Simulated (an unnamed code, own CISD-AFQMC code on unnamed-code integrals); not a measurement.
C2H2B, SMILES `[BH-]C#C` (lower triplet) (charge -1, multiplicity 3). This triplet lies 0.08 eV below the relaxed singlet at the level B3LYP/aug-cc-pVTZ // PBE0-D3(BJ)/def2-TZVPD (unnamed code).

Cartesian coordinates (Å):
```xyz
5

B     -1.3094    -0.1945     0.0404
C      0.0809    -0.1039    -0.3060
C      1.3200    -0.1188    -0.5375
H     -2.2338     0.4704     0.3986
H      2.1423    -0.0534    -1.2222
```
Charge -1, spin multiplicity 3.

Frozen-core correlation energies in aug-cc-pVDZ at a geometry from PBE0-D3(BJ)/def2-TZVPD, on an HF energy of -101.46923 Ha (<S^2> = 2.28). Wave-function levels are from the unnamed code, the walk from an own CISD-AFQMC code on the unnamed code integrals (time step 0.005/Ha, trial state from CCSD amplitudes, largest double 0.03).

```
level    correlation energy (mHa)
-------  ------------------------
MP2                        -314.4
CCSD                       -354.1
CCSD(T)                    -371.2
```

Problem. What correlation energy does phaseless AFQMC give, and where does it lie among these levels?

Solution. -373.5 ± 0.4 mHa (one standard error). AFQMC minus each level: MP2 -59.0 mHa, CCSD -19.4 mHa, CCSD(T) -2.2 mHa. The trial state is poor here (a large double or spin contamination), so the constraint can bias the walk beyond its error bar.
